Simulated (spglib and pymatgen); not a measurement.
# Ba$_{3}$SrNb$_{2}$O$_{9}$: a form to analyse

Space group P6₃/mmc (No. 194); a = 6.1004 Å, b = 6.1004 Å, c = 16.1107 Å, α = 90.00°, β = 90.00°, γ = 120.00°

| atom | site | symmetry | x | y | z |
|---|---|---|---|---|---|
| Ba | 2b | -6m2 | 0.0000 | 0.0000 | 0.2500 |
| Ba | 4f | 3m. | 0.6667 | 0.3333 | 0.1271 |
| Sr | 2a | -3m. | 0.0000 | 0.0000 | 0.0000 |
| Nb | 4f | 3m. | 0.3333 | 0.6667 | 0.1558 |
| O | 6h | mm2 | 0.0318 | 0.5159 | 0.2500 |
| O | 12k | .m. | 0.1724 | 0.3447 | 0.1023 |

Which reflections appear in the electron diffraction pattern down [110]?

one of each Friedel pair, out to 0.42 1/Å (kinematic intensities, thin crystal, no double diffraction; above 0.5 % of the strongest):

```csv
hkl,g (1/Å),d (Å),I (%)
002,0.124,8.055,28
1 -1 2,0.226,4.418,0.7
1 -1 -2,0.226,4.418,0.7
004,0.248,4.028,37
1 -1 3,0.266,3.766,5.5
1 -1 -3,0.266,3.766,5.5
1 -1 4,0.312,3.203,80
1 -1 -4,0.312,3.203,80
006,0.372,2.685,0.5
2 -2 1,0.384,2.607,4.0
2 -2 -1,0.384,2.607,4.0
2 -2 2,0.398,2.510,3.5
2 -2 -2,0.398,2.510,3.5
1 -1 6,0.418,2.394,5.5
1 -1 -6,0.418,2.394,5.5
```

Structure: Materials Project mp-540794, relaxed with DFT. Analysis: spglib and pymatgen, 0.01 Å.
